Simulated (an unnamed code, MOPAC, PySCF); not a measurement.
System: Be₃, charge 0, multiplicity 1. SMILES: [Be]1[Be][Be]1
Structure (B3LYP-D3(BJ)/def2-TZVP (unnamed code) minimum search):
```
Be
Be 1 2.1879
Be 1 2.1879 2 60.00
```
Charge 0, spin multiplicity 1.

Unscaled harmonic wavenumbers (cm⁻¹) in rising order, each level at the stationary point that it reaches from this structure (no distance between atoms moves by over 0.3 Å); the order of modes can differ between levels, and a negative number is imaginary. B3LYP-D3(BJ)/def2-TZVP (PySCF, at the structure above): 442, 442, 481.

PM3 (MOPAC): 447, 447, 587. Zero-point energy 2.1 against 2.0 kcal/mol; where all levels lie over 400 cm⁻¹, the wavenumbers are on average 1.082 times those of B3LYP-D3(BJ)/def2-TZVP.

HF/6-31G* (unnamed code): 407, 444, 444. Zero-point energy 1.8 against 2.0 kcal/mol; where all levels lie over 400 cm⁻¹, the wavenumbers are on average 0.949 times those of B3LYP-D3(BJ)/def2-TZVP.
